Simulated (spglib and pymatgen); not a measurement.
NiS2 in Pnnm

Space group Pnnm (No. 58); a = 4.6123 Å, b = 5.7034 Å, c = 3.5642 Å, α = β = γ = 90.00°

```csv
atom,site,symmetry,x,y,z
Ni,2a,..2/m,0.0000,0.0000,0.0000
S,4g,..m,0.1795,0.3900,0.0000
```

The cell is strained by -2 % along [100]; perpendicular directions and fractional coordinates are kept.

### Question
What space group results, and how do the sites split?

### Answer
Orthorhombic, point group mmm (order 8, from 8), Pearson symbol oP6. Geometry alone; nothing is said of energy. Sites in one of the equivalent settings:

Space group Pnnm (No. 58); a = 4.520 Å, b = 5.703 Å, c = 3.564 Å, α = β = γ = 90.00°

```json
[
 {"atom": "Ni", "site": "2a", "symmetry": "..2/m", "x": "0.0000", "y": "0.0000", "z": "0.0000"},
 {"atom": "S", "site": "4g", "symmetry": "..m", "x": "0.1795", "y": "0.3900", "z": "0.0000"}
]
```

Structure: Materials Project mp-849059, relaxed with DFT. Worked out with spglib and pymatgen to 0.01 Å.
